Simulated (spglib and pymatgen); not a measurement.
## Ba(NiP₂)₂ structure problem

Space group I4/mmm (No. 139); a = 6.531 Å, b = 6.531 Å, c = 5.765 Å, α = 90.00°, β = 90.00°, γ = 90.00°

| atom | site | symmetry | x | y | z |
|---|---|---|---|---|---|
| Ba | 2a | 4/mmm | 0.0000 | 0.0000 | 0.0000 |
| Ni | 4d | -4m2 | 0.0000 | 0.5000 | 0.2500 |
| P | 8j | m2m. | 0.0000 | 0.2429 | 0.5000 |

### Question
List the strongest reflections for Cu Kα radiation (λ = 1.54184 Å).

### Answer
Simulated powder pattern, Cu Kα, λ = 1.54184 Å (kinematic, ideal powder, no thermal factors, no anomalous dispersion; the 30 strongest lines at most, above 1 %, up to 2θ = 90°):

```json
[
 {"2θ (°)": "20.55", "d (Å)": "4.322", "I/Imax (%)": "20", "hkl": "(101)"},
 {"2θ (°)": "27.31", "d (Å)": "3.266", "I/Imax (%)": "88", "hkl": "(200)"},
 {"2θ (°)": "31.03", "d (Å)": "2.882", "I/Imax (%)": "7.2", "hkl": "(002)"},
 {"2θ (°)": "34.42", "d (Å)": "2.606", "I/Imax (%)": "100", "hkl": "(211)"},
 {"2θ (°)": "36.75", "d (Å)": "2.445", "I/Imax (%)": "83", "hkl": "(112)"},
 {"2θ (°)": "39.01", "d (Å)": "2.309", "I/Imax (%)": "9.9", "hkl": "(220)"},
 {"2θ (°)": "44.48", "d (Å)": "2.037", "I/Imax (%)": "4.3", "hkl": "(301)"},
 {"2θ (°)": "49.44", "d (Å)": "1.843", "I/Imax (%)": "2.4", "hkl": "(103)"},
 {"2θ (°)": "50.65", "d (Å)": "1.802", "I/Imax (%)": "5.9", "hkl": "(222)"},
 {"2θ (°)": "52.99", "d (Å)": "1.728", "I/Imax (%)": "31", "hkl": "(321)"},
 {"2θ (°)": "54.67", "d (Å)": "1.679", "I/Imax (%)": "47", "hkl": "(312)"},
 {"2θ (°)": "56.35", "d (Å)": "1.633", "I/Imax (%)": "23", "hkl": "(400)"},
 {"2θ (°)": "57.40", "d (Å)": "1.605", "I/Imax (%)": "22", "hkl": "(213)"},
 {"2θ (°)": "60.62", "d (Å)": "1.527", "I/Imax (%)": "2.7", "hkl": "(411)"},
 {"2θ (°)": "63.72", "d (Å)": "1.460", "I/Imax (%)": "15", "hkl": "(420)"},
 {"2θ (°)": "64.68", "d (Å)": "1.441", "I/Imax (%)": "7.6", "hkl": "(004)"},
 {"2θ (°)": "64.70", "d (Å)": "1.441", "I/Imax (%)": "1.4", "hkl": "(303)"},
 {"2θ (°)": "65.73", "d (Å)": "1.421", "I/Imax (%)": "3.1", "hkl": "(402)"},
 {"2θ (°)": "69.18", "d (Å)": "1.358", "I/Imax (%)": "10", "hkl": "(332)"},
 {"2θ (°)": "71.56", "d (Å)": "1.319", "I/Imax (%)": "10", "hkl": "(204)"},
 {"2θ (°)": "71.59", "d (Å)": "1.318", "I/Imax (%)": "13", "hkl": "(323)"},
 {"2θ (°)": "74.48", "d (Å)": "1.274", "I/Imax (%)": "2.5", "hkl": "(431)+(501)"},
 {"2θ (°)": "78.18", "d (Å)": "1.223", "I/Imax (%)": "2.3", "hkl": "(224)"},
 {"2θ (°)": "78.20", "d (Å)": "1.222", "I/Imax (%)": "1.3", "hkl": "(413)"},
 {"2θ (°)": "81.01", "d (Å)": "1.187", "I/Imax (%)": "7.4", "hkl": "(521)"},
 {"2θ (°)": "82.39", "d (Å)": "1.171", "I/Imax (%)": "16", "hkl": "(512)"},
 {"2θ (°)": "83.78", "d (Å)": "1.155", "I/Imax (%)": "7.3", "hkl": "(440)"}
]
```

Structure: Materials Project mp-28927, relaxed with DFT. Worked out with spglib and pymatgen to 0.01 Å.
